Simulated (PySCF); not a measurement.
Gas-phase reaction: 3 Zn + 2 CH3OH ⇌ 2 ZnCH3 + Zn(OH)2

Method: PySCF energies (xtb for GFN2) plus ideal-gas RRHO corrections (1 bar). † marks an energy on the PBE0/def2-TZVP geometry and frequencies; other levels use their own. 6-31G* has spherical d functions here. Open shells (unrestricted): ZnCH3 (multiplicity 2); the rest are closed-shell singlets. GFN2 has no spin-polarisation term. Zn: all electrons, no relativistic terms. No R ln 2 is added for the mirror-image form of Zn(OH)2. ZnCH3, Zn(OH)2: computed as isolated molecules; such fragments, hydroxides, amides, oligomers or adducts are transient or little studied in the gas. The harmonic model lacks anharmonicity and excited electronic states, which grow with temperature; levels with a mode under 35 cm⁻¹ are left out. Internal rotation in CH3OH is treated as a harmonic vibration of one conformer, which makes the entropy rough. Warning, point group unlike the PBE0 one: Zn(OH)2 (GFN2-xTB).

ΔH° and ΔS° at 298 K: GFN2-xTB 134 kJ, -142 J/K; HF/6-31G* -46 kJ, -163 J/K; PBE/def2-SVP 27 kJ, -161 J/K; PBE0/def2-TZVP 37 kJ, -165 J/K; r2SCAN/def2-TZVP† -23 kJ, -165 J/K.

Problem. With the heat capacities included, give log10 K (1 bar) at 600, 800, 1600, 2000, 2500 K from GFN2-xTB, HF/6-31G*, PBE/def2-SVP, PBE0/def2-TZVP, r2SCAN/def2-TZVP†.

Solution. 
```
T (K)  GFN2-xTB  HF/6-31G*  PBE/def2-SVP  PBE0/def2-TZVP  r2SCAN/def2-TZVP†
-----  --------  ---------  ------------  --------------  -----------------
600       -18.8       -4.3         -10.5           -11.6               -6.4
800       -15.6       -5.2          -9.8           -10.6               -6.7
1600      -10.9       -6.2          -8.6            -9.1               -7.1
2000       -9.9       -6.4          -8.3            -8.8               -7.2
2500       -9.1       -6.6          -8.1            -8.5               -7.3
```
